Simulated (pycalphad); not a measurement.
**Effect of Cu content in Mg-Cu**

All values are pycalphad results on the COST 507 light-alloy database (1999) (1 atm), not direct measurements. The database dates from 1999; later assessments differ in places, in temperatures and in the compounds included. Amounts are mole fractions of atoms.

```csv
alloy,liquidus (°C),first solid,solidus (°C),phases at 302 °C
Mg-8.92Cu (at.%),568,hcp,487,"hcp 0.73, CUMG2 0.27"
Mg-17.85Cu (at.%),502,CUMG2,487,"CUMG2 0.54, hcp 0.46"
Mg-35.7Cu (at.%),566,CUMG2,552,"CUMG2 0.93, LAVES_C15 0.07"
Mg-53.55Cu (at.%),727,LAVES_C15,552,"LAVES_C15 0.61, CUMG2 0.39"
Mg-71.4Cu (at.%),790,LAVES_C15,725,"LAVES_C15 0.86, fcc 0.14"
```

Database names, with the compositions (at.%) that they take in these runs: CUMG2: Mg 67 Cu 33; LAVES_C15: Cu 64-69 Mg 31-36.
